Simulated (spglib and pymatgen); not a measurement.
GdAgGe: a form to analyse

A powder of GdAgGe is hexagonal.

Simulated powder pattern, Co Kα, λ = 1.79026 Å (kinematic, ideal powder, no thermal factors, no anomalous dispersion; the 18 strongest lines at most, above 1 %, up to 2θ = 90°):

| 2θ (°) | I/Imax (%) |
|---|---|
| 29.58 | 3.8 |
| 33.45 | 9.2 |
| 38.11 | 100 |
| 41.81 | 88 |
| 44.76 | 49 |
| 49.89 | 29 |
| 51.15 | 18 |
| 51.60 | 13 |
| 61.41 | 3.6 |
| 62.51 | 12 |
| 68.12 | 22 |
| 69.25 | 27 |
| 74.25 | 12 |
| 82.87 | 23 |
| 83.92 | 11 |
| 85.68 | 10 |
| 87.63 | 6.3 |
| 88.06 | 11 |

**Question.** Index the lines and give the lattice centring and cell parameters.

**Answer.** Centring P, a = b = 7.183 Å, c = 4.245 Å, α = β = 90.00°, γ = 120.00°. Lines: 29.58° (1 0 -1 1), 33.45° (2 0 -2 0), 38.11° (1 1 -2 1), 41.81° (2 0 -2 1), 44.76° (2 1 -3 0), 49.89° (0002), 51.15° (3 0 -3 0), 51.60° (2 1 -3 1), 61.41° (2 0 -2 2), 62.51° (3 1 -4 0), 68.12° (3 1 -4 1), 69.25° (2 1 -3 2), 74.25° (3 0 -3 2), 82.87° (3 2 -5 1), 83.92° (3 1 -4 2), 85.68° (1 1 -2 3), 87.63° (4 1 -5 1), 88.06° (2 0 -2 3). The structure behind the pattern has space group P-62m (No. 189); the lines alone need not fix it.

The structure is the DFT-relaxed one (GGA, GGA+U or r2SCAN) of Materials Project entry mp-9341. Analysis: spglib and pymatgen, 0.01 Å.
